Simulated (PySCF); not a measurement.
Method: r2SCAN-D4/def2-TZVP in PySCF. Gas-phase values, no solvent. One relaxed conformer stands for a flexible species; it need not be the lowest. Excitations are Tamm–Dancoff values on a coarser integration grid. The basis has no diffuse functions, so Rydberg states are missing or too high.

Reference species (SMILES): `N/C(O)=N\C` (neutral, multiplicity 1).

The T1 excitation (TDA) is 5.33 eV and the HOMO–LUMO gap comes out as 6.38 eV.

Changed species: `C(/N=C/O)N`.

Q: Give the shifts of the T1 excitation (TDA) and HOMO–LUMO gap.

A: the T1 excitation (TDA) drops by 0.53 eV, to 4.80 eV; the HOMO–LUMO gap decreases by 0.87 eV, to 5.51 eV.
